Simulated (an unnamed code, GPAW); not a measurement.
# Atomic orbitals against plane waves on 10 junctions

How near do orbital bases of three sizes come to a plane-wave transmission?

**Method.** GPAW 26.7.0 in a basis of numerical atomic orbitals with PAW setups; lead and junction are solved self-consistently in repeated cells 9 Å or more across, their Hamiltonian and overlap matrices go into Green's functions with semi-infinite leads (ASE), and T is the Landauer transmission at zero bias, at the junction cell's Fermi level, for one spin or as the mean of both where a run is spin-polarised. The reference is the unnamed code (plane waves, PAW datasets, transmission by matching layers) on the same cell, meshes and smearing; PBE throughout. sz: one function a shell; szp: with polarisation; dzp: two functions a shell with polarisation. The structures were built from estimated bond lengths and not relaxed.

What came out:

```tsv
junction	T, plane waves	dzp	szp	sz
Mo chain with a C atom bridging one bond	5.03	5.04	5.05	5.02
Rh chain with an Al atom on top of one atom	3.43	3.42	3.42	3.4
Bi chain with a Na atom on top of one atom (short lead)	2.96	2.95	2.96	2.94
Ga chain with two P atoms in line	2.31	2.3	2.2	2.18
Sb chain with an Au atom on top of one atom	2.28	2.27	2.31	2.24
Ge chain with a Cl atom on top of one atom (short lead)	2	2	2.02	2.09
B chain with a Mg atom bridging one bond (short lead)	1.99	1.99	2	2
N2 in line between two Ge chains	1.99	1.99	1.96	1.97
C chain with one H atom in line	1.64	1.63	1.64	1.54
Al chain with two P atoms in line	1.52	1.5	1.46	1.55
```

**Answer.** Within 10 % of the plane-wave T lie 10 of 10 junctions in dzp, 10 of 10 junctions in szp and 10 of 10 junctions in sz. The median miss is 0.3 % (dzp), 0.8 % (szp) and 1.4 % (sz). The dzp basis is farthest off for Al chain with two P atoms in line (1.5 against 1.52). Each added layer of the basis lowers the median miss.

**Limits.** The two programs also differ in their PAW data, so part of each miss isn't the basis. T at one energy is a hard test where a resonance or band edge lies near. Spin-orbit coupling is left out, which matters for the heavier atoms here. Junctions whose dzp lead is shut at the Fermi level or whose end layer misses the lead by over 0.25 eV were left out, as were those with T under 1e-4 or a step of over 50 meV between the plane-wave lead's periods. Short lead: that step is over 25 meV, more than the program accepts, so the reference itself is in doubt. Rebuilt: atoms moved over 0.6 Å on relaxing, so the name is that of the start and the chain may have broken.

Measured cost of this study's runs, whether or not they are used above, on shared hosts:

| program | run | level | formula | atoms | k-mesh | cutoff | basis | transverse mesh | hardware | runs | wall time |
| --- | --- | --- | --- | --- | --- | --- | --- | --- | --- | --- | --- |
| unnamed code | SCF and transmission | PBE | various | 10 to 15 | 1×1×3 | 420 eV | – | – | 2 threads of Arm Neoverse V2 | 4 | 1.8 to 27 min each |
| unnamed code | SCF and transmission | PBE | AlRh15; HC12 | 13 to 16 | 1×1×3 to 1×1×5 | 420 eV | – | – | 2 threads of Intel Xeon 6975P-C (Granite Rapids) | 2 | 28 s to 25 min each |
| unnamed code | SCF and transmission | PBE | Ga5P | 12 | 1×1×3 | 420 eV | – | – | 2 threads of AMD EPYC 7R32 (Zen 2) | 1 | 21 min |
| unnamed code | SCF and transmission | PBE | Sb9Au; MgB12 | 10 to 13 | 1×1×3 to 1×1×4 | 420 eV | – | – | 2 threads of Arm Neoverse N1 | 2 | 72 s to 46 min each |
| unnamed code | SCF and transmission | PBE | Al6P | 14 | 1×1×3 | 420 eV | – | – | 2 threads of AMD EPYC 7R43 (Zen 3) | 1 | 4.1 min |

[Logs are printed without paths, hosts, clocks, repeated set-up lines and the standing remarks that a program may print on its own settings, such as how far it seeks lower states.]
